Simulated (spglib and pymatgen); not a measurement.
Space group I-4m2 (No. 119); a = 4.118 Å, b = 4.118 Å, c = 29.316 Å, α = 90.00°, β = 90.00°, γ = 90.00°

| atom | site | symmetry | x | y | z |
|---|---|---|---|---|---|
| Zn | 4e | 2mm. | 0.0000 | 0.0000 | 0.1046 |
| Zn | 4e | 2mm. | 0.0000 | 0.0000 | 0.2992 |
| Cd | 2b | -4m2 | 0.0000 | 0.0000 | 0.5000 |
| Se | 2d | -4m2 | 0.5000 | 0.0000 | 0.2500 |
| Se | 4f | 2mm. | 0.0000 | 0.5000 | 0.1524 |
| Se | 4f | 2mm. | 0.5000 | 0.0000 | 0.0569 |

Q: List the spots of the zero-order Laue zone for the beam along [110].

A: one of each Friedel pair, out to 0.55 1/Å (kinematic intensities, thin crystal, no double diffraction; above 0.5 % of the strongest):

```csv
hkl,g (1/Å),d (Å),I (%)
1 -1 0,0.343,2.912,0.5
1 -1 2,0.350,2.856,0.6
1 -1 -2,0.350,2.856,0.6
1 -1 4,0.370,2.706,0.8
1 -1 -4,0.370,2.706,0.8
1 -1 6,0.400,2.501,1.5
1 -1 -6,0.400,2.501,1.5
0 0 12,0.409,2.443,1.6
1 -1 8,0.439,2.280,2.7
1 -1 -8,0.439,2.280,2.7
0 0 14,0.478,2.094,1.8
1 -1 10,0.484,2.066,100
1 -1 -10,0.484,2.066,100
1 -1 12,0.534,1.872,1.5
1 -1 -12,0.534,1.872,1.5
0 0 16,0.546,1.832,2.9
```

Structure: Materials Project mp-1215624, relaxed with DFT. (spglib and pymatgen; tolerance 0.01 Å.)
